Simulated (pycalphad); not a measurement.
An equivalent pycalphad script:

```python
from pycalphad import Database, equilibrium, calculate, variables as v
import numpy as np
db = Database('COST507.tdb')
comps = ['AL', 'ZN', 'SN', 'VA']
phases = ['BCT_A5', 'FCC_A1', 'HCP_ZN', 'LIQUID']
eq = equilibrium(db, comps, phases, {v.X('ZN'): 0.0388, v.X('SN'): 0.0089, v.T: np.arange(1100, 349, -25), v.P: 101325, v.N: 1}, output=['HM', 'SM'])
```

Source of the numbers: pycalphad with the COST 507 light-alloy database (1999); pressure 1 atm. The database dates from 1999; later assessments differ in places, in temperatures and in the compounds included. Phase fractions are per mole of atoms.

Results at three of the temperatures:

```
T = 850.00 K, P = 101325 Pa, N = 1 mol of atoms
G = -34426 J/mol, H = 16680 J/mol, S = 60.12 J/(mol K)  (SER reference)
chemical potentials (J/mol): Al -33205, Zn -57625, Sn -63902
phase             fraction      x(Al)      x(Zn)      x(Sn)
FCC_A1              0.9376     0.9652     0.0336     0.0012
LIQUID              0.0624     0.7585     0.1165     0.1250
```

```
T = 550.00 K, P = 101325 Pa, N = 1 mol of atoms
G = -18420 J/mol, H = 7165 J/mol, S = 46.52 J/(mol K)  (SER reference)
chemical potentials (J/mol): Al -17880, Zn -28596, Sn -31811
phase             fraction      x(Al)      x(Zn)      x(Sn)
FCC_A1              0.9897     0.9619     0.0380   9.24e-05
LIQUID              0.0103     0.0327     0.1118     0.8554
```

```
T = 425.00 K, P = 101325 Pa, N = 1 mol of atoms
G = -13033 J/mol, H = 3669 J/mol, S = 39.30 J/(mol K)  (SER reference)
chemical potentials (J/mol): Al -12730, Zn -18317, Sn -22438
phase             fraction      x(Al)      x(Zn)      x(Sn)
FCC_A1              0.9864     0.9654     0.0346   5.18e-06
BCT_A5              0.0090     0.0034     0.0046     0.9920
HCP_ZN              0.0046     0.0031     0.9967   0.000173
```

Changes of the phase set, refined by bisection:

```csv
T (K),phases above,phases below
913.3,liquid,fcc + liquid
478.9,fcc + liquid,bct (Sn) + fcc + liquid
478.5,bct (Sn) + fcc + liquid,bct (Sn) + fcc
435.7,bct (Sn) + fcc,bct (Sn) + fcc + hcp (Zn)
```

FCC_A1 is fcc; HCP_ZN is hcp (Zn); BCT_A5 is bct (Sn).
